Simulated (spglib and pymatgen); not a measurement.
Space group Pna2₁ (No. 33); a = 10.1724 Å, b = 5.0362 Å, c = 6.7743 Å, α = β = γ = 90.00°

```
atom  site  symmetry       x       y       z
----  ----  --------  ------  ------  ------
Li      4a         1  0.1535  0.3138  0.7137
Zn      4a         1  0.1546  0.3139  0.2130
P       4a         1  0.0945  0.8157  0.4630
O       4a         1  0.1589  0.6999  0.2730
O       4a         1  0.3388  0.2002  0.1510
O       4a         1  0.0539  0.2570  0.9662
O       4a         1  0.1154  0.1221  0.4610
```

Task: Compute the powder pattern for Cu Kα radiation (λ = 1.54184 Å).

Result: Simulated powder pattern, Cu Kα, λ = 1.54184 Å (kinematic, ideal powder, no thermal factors, no anomalous dispersion; the 30 strongest lines at most, above 1 %, up to 2θ = 90°):

```tsv
2θ (°)	d (Å)	I/Imax (%)	hkl
21.85	4.067	100	(201)
21.99	4.042	95	(011)
23.69	3.756	16	(111)
24.88	3.579	11	(210)
26.31	3.387	6.1	(002)
28.20	3.164	14	(211)
31.74	2.819	26	(202)
33.07	2.709	17	(112)
35.29	2.543	29	(400)
35.65	2.518	31	(020)
36.53	2.460	21	(212)
37.79	2.381	7.5	(401)
41.74	2.164	12	(312)
41.97	2.152	12	(411)
42.21	2.141	12	(221)
43.87	2.064	9.4	(203)
43.94	2.060	8.7	(013)
46.90	1.937	9.1	(321)
47.62	1.910	5.9	(213)
48.47	1.878	7.7	(222)
51.04	1.789	6.6	(420)
54.16	1.694	12	(004)
57.26	1.609	6.2	(131)
59.09	1.563	6.6	(611)
60.48	1.531	6.0	(214)
61.13	1.516	14	(602)
62.41	1.488	9.8	(132)
68.21	1.375	11	(332)
72.15	1.309	9.3	(613)+(205)
72.82	1.299	7.5	(622)
```

The structure is the DFT-relaxed one (GGA, GGA+U or r2SCAN) of Materials Project entry mp-559934. Worked out with spglib and pymatgen to 0.01 Å.
